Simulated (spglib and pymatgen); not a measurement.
This cell was written in a non-standard basis with a shifted origin.

```xyz
7
Lattice="-4.7037 0.0000 0.0000 -4.7037 4.7037 7.5179 0.0000 4.7037 0.0000" Properties=species:S:1:pos:R:3 pbc="T T T"
Ce    -3.1483     3.9889     2.0487
In    -3.1483     6.3407     4.3329
In    -7.8520     6.3407     7.2823
In    -5.5002     1.6370     2.0487
In    -5.5002     8.6925     7.2823
In    -5.5002     3.9889     4.3329
Ir    -7.8520     3.9889     5.8076
```

### Question
Find the space group, the conventional cell and the occupied Wyckoff positions.

### Answer
Tetragonal, point group 4/mmm, Pearson symbol tP7; the primitive cell holds 7 atoms. Sites, in one of the equivalent choices of origin:

Space group P4/mmm (No. 123); a = 4.704 Å, b = 4.704 Å, c = 7.518 Å, α = 90.00°, β = 90.00°, γ = 90.00°

```json
[
 {"atom": "Ce", "site": "1a", "symmetry": "4/mmm", "x": "0.0000", "y": "0.0000", "z": "0.0000"},
 {"atom": "In", "site": "4i", "symmetry": "2mm.", "x": "0.0000", "y": "0.5000", "z": "0.3038"},
 {"atom": "In", "site": "1c", "symmetry": "4/mmm", "x": "0.5000", "y": "0.5000", "z": "0.0000"},
 {"atom": "Ir", "site": "1b", "symmetry": "4/mmm", "x": "0.0000", "y": "0.0000", "z": "0.5000"}
]
```

Structure: Materials Project mp-20975, relaxed with DFT. By spglib and pymatgen, symprec 0.01 Å.
